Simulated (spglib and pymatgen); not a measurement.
A powder of HfSnRh is hexagonal.

Simulated powder pattern, Cu Kα, λ = 1.54184 Å (kinematic, ideal powder, no thermal factors, no anomalous dispersion; the 18 strongest lines at most, above 1 %, up to 2θ = 90°):

```csv
2θ (°),I/Imax (%)
28.13,4.7
34.92,100
37.51,35
37.78,60
39.61,4.7
42.76,43
45.43,14
50.65,16
51.97,12
56.35,7.1
58.36,12
64.70,14
68.39,17
69.67,25
75.52,8.1
80.04,6.6
80.20,11
84.95,7.6
```

**Question.** Index the lines and give the lattice centring and cell parameters.

**Answer.** Centring P, a = b = 7.325 Å, c = 7.209 Å, α = β = 90.00°, γ = 120.00°. Lines: 28.13° (2 0 -2 0), 34.92° (1 1 -2 2), 37.51° (2 1 -3 0), 37.78° (2 0 -2 2), 39.61° (2 1 -3 1), 42.76° (3 0 -3 0), 45.43° (2 1 -3 2), 50.65° (0004), 51.97° (3 1 -4 0), 56.35° (2 2 -4 2), 58.36° (3 1 -4 2), 64.70° (2 1 -3 4), 68.39° (3 0 -3 4), 69.67° (3 2 -5 2), 75.52° (3 1 -4 4), 80.04° (4 2 -6 0), 80.20° (5 0 -5 2), 84.95° (1 1 -2 6). The structure behind the pattern has space group P-62c (No. 190); the lines alone need not fix it.

Structure: Materials Project mp-2960, relaxed with DFT. By spglib and pymatgen, symprec 0.01 Å.
